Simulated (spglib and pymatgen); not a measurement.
# Ho4In(NiGe2)2 in C2/m

Space group C2/m (No. 12); a = 15.366 Å, b = 4.200 Å, c = 6.983 Å, α = 90.00°, β = 108.66°, γ = 90.00°

```csv
atom,site,symmetry,x,y,z
Ho,4i,m,0.3446,0.0000,0.0621
Ho,4i,m,0.0929,0.5000,0.3921
In,2a,2/m,0.0000,0.0000,0.0000
Ni,4i,m,0.2162,0.0000,0.6459
Ge,4i,m,0.0650,0.0000,0.6621
Ge,4i,m,0.2046,0.0000,0.2733
```

Question: Decompose the zone-centre vibrations into irreducible representations and say which are IR or Raman active.

Answer: Point group 2/m, 11 atoms in the primitive cell, 33 modes. Γ = 10Ag + 5Bg + 6Au + 12Bu. Acoustic: Au + 2Bu. IR active: 5Au + 10Bu. Raman active: 10Ag + 5Bg. Silent: none. (Labels as in phonopy's character tables, standard setting.)

Structure: Materials Project mp-13510, relaxed with DFT. Worked out with spglib and pymatgen to 0.01 Å.
